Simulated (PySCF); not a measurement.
Gas-phase reaction: SiO(OH)2 + 2 SiH4 + H2 ⇌ 3 H3SiOH

Energies from PySCF, thermal terms from the rigid-rotor harmonic-oscillator model, ideal gas at 1 bar. † marks an energy on the PBE0/def2-TZVP geometry and frequencies; other levels use their own. CCSD(T) freezes the core. 6-31G* has spherical d functions here. All species are closed-shell singlets. B3LYP is the form with VWN-RPA correlation. SiO(OH)2, H3SiOH: computed as isolated molecules; such fragments, hydroxides, amides, oligomers or adducts are transient or little studied in the gas. CCSD(T) isn't extrapolated to the basis-set limit; its ΔH°(298 K) is -109.7 kJ in def2-SVP and -104.7 kJ in def2-TZVPP. The harmonic model lacks anharmonicity and excited electronic states, which grow with temperature; levels with a mode under 35 cm⁻¹ are left out. Internal rotation in SiO(OH)2, H3SiOH is treated as a harmonic vibration of one conformer, which makes the entropy rough.

ΔH° and ΔS° at 298 K: B3LYP/6-31G* -82 kJ, -63 J/K; B3LYP/def2-TZVP† -94 kJ, -58 J/K; CCSD(T)/def2-SVP† -110 kJ, -58 J/K.

### Question
With the heat capacities included, give log10 K (1 bar) at 1200, 1400, 1600, 1800, 2500 K from B3LYP/6-31G*, B3LYP/def2-TZVP†, CCSD(T)/def2-SVP†.

### Answer
```csv
T (K),B3LYP/6-31G*,B3LYP/def2-TZVP†,CCSD(T)/def2-SVP†
1200,0.0,0.9,1.5
1400,-0.5,0.3,0.9
1600,-0.8,-0.1,0.4
1800,-1.1,-0.5,0.0
2500,-1.7,-1.2,-0.8
```
